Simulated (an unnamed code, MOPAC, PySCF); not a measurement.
System: H₂Al, doublet: symmetric bend, bond length relaxed. Scanned: H-Al-H angle. Other coordinates (Al-H bond length) were minimised at B3LYP/def2-TZVP.

Levels of theory: UMP2/3-21G = unrestricted MP2 (frozen core)/3-21G (PySCF); MP2/aug-cc-pVDZ = MP2 on UHF/aug-cc-pVDZ, frozen core in the unnamed code; PM6, unrestricted, heats of formation (MOPAC).

Energies in kJ/mol, each method relative to its own lowest point.

```
a / °   UMP2/3-21G  MP2/aug-cc-pVDZ         PM6
------  ----------  ---------------  ----------
172.27        81.6             91.1  (withheld)
164.75        66.5             72.3  (withheld)
156.61        48.1             51.1        39.1
147.67        29.6             30.8  (withheld)
138.36        14.3             14.5         8.3
130.30         5.2              5.0         1.5
125.91         2.1              1.9         0.0
116.53         0.0              0.0  (withheld)
107.21         4.8              5.4        14.4
100.02        13.8             14.9        29.5
91.06         32.0             34.2  (withheld)
82.25         58.7             62.1        91.5
77.82         75.7             79.8       112.3
67.21        128.2            132.8       169.3
60           174.3            177.5       211.5
```

Some entries are withheld; supply them.


- 172.27, PM6: 66.3
- 164.75, PM6: 55.1
- 147.67, PM6: 22.0
- 116.53, PM6: 2.9
- 91.06, PM6: 56.3

The scan ran from 180.0 to 60.0; beyond the range shown the relaxed coordinates jump or full CI changes its symmetry label.
